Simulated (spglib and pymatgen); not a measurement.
```cif
data_Mo4O16Pr2Rb2
_chemical_formula_sum 'Rb2 Pr2 Mo4 O16'
_space_group_name_H-M_alt 'P4/nnc :1'
_space_group_IT_number 126
_space_group_name_Hall 'P 4 2 -1n'
_cell_length_a 6.45721
_cell_length_b 6.45721
_cell_length_c 9.75163
_cell_angle_alpha 90.000
_cell_angle_beta 90.000
_cell_angle_gamma 90.000
loop_
_space_group_symop_operation_xyz
  'x, y, z'
  '-y, x, z'
  '-x, -y, z'
  'y, -x, z'
  'x, -y, -z'
  '-y, -x, -z'
  '-x, y, -z'
  'y, x, -z'
  '-x+1/2, -y+1/2, -z+1/2'
  'y+1/2, -x+1/2, -z+1/2'
  'x+1/2, y+1/2, -z+1/2'
  '-y+1/2, x+1/2, -z+1/2'
  '-x+1/2, y+1/2, z+1/2'
  'y+1/2, x+1/2, z+1/2'
  'x+1/2, -y+1/2, z+1/2'
  '-y+1/2, -x+1/2, z+1/2'
loop_
_atom_site_label
_atom_site_type_symbol
_atom_site_symmetry_multiplicity
_atom_site_Wyckoff_symbol
_atom_site_fract_x
_atom_site_fract_y
_atom_site_fract_z
_atom_site_occupancy
Rb1 Rb 2 a 0.00000 0.00000 0.00000 1
Pr1 Pr 2 b 0.00000 0.00000 0.50000 1
Mo1 Mo 4 d 0.00000 0.50000 0.25000 1
O1 O 16 k 0.39133 0.19614 0.14161 1
```

**Question.** How many optical modes are there at Γ, of which symmetry, and which show in IR and Raman spectra?

**Answer.** Point group 4/mmm, 24 atoms in the primitive cell, 72 modes. Γ = 3A1g + 5A2g + 4B1g + 4B2g + 10Eg + 4A1u + 6A2u + 3B1u + 3B2u + 10Eu. Acoustic: A2u + Eu. IR active: 5A2u + 9Eu. Raman active: 3A1g + 4B1g + 4B2g + 10Eg. Silent: 5A2g + 4A1u + 3B1u + 3B2u. (Labels as in phonopy's character tables, standard setting.)

Structure: Materials Project mp-559424, relaxed with DFT. (spglib and pymatgen; tolerance 0.01 Å.)
